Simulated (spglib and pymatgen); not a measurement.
Space group Fd-3m, origin choice 1 (No. 227); a = b = c = 12.2830 Å, α = β = γ = 90.00°

| atom | site | symmetry | x | y | z |
|---|---|---|---|---|---|
| Zr | 48f | 2.mm | 0.0000 | 0.0000 | 0.3147 |
| Zr | 16c | .-3m | 0.1250 | 0.1250 | 0.1250 |
| Cu | 32e | .3m | 0.3337 | 0.3337 | 0.3337 |

**Question.** Decompose the zone-centre vibrations into irreducible representations and say which are IR or Raman active.

**Answer.** Point group m-3m, 24 atoms in the primitive cell, 72 modes. Γ = 2A1g + 2Eg + 3T1g + 5T2g + 3A2u + 3Eu + 7T1u + 4T2u. Acoustic: T1u. IR active: 6T1u. Raman active: 2A1g + 2Eg + 5T2g. Silent: 3T1g + 3A2u + 3Eu + 4T2u. (Labels as in phonopy's character tables, standard setting.)

Structure: Materials Project mp-583800, relaxed with DFT. (spglib and pymatgen; tolerance 0.01 Å.)
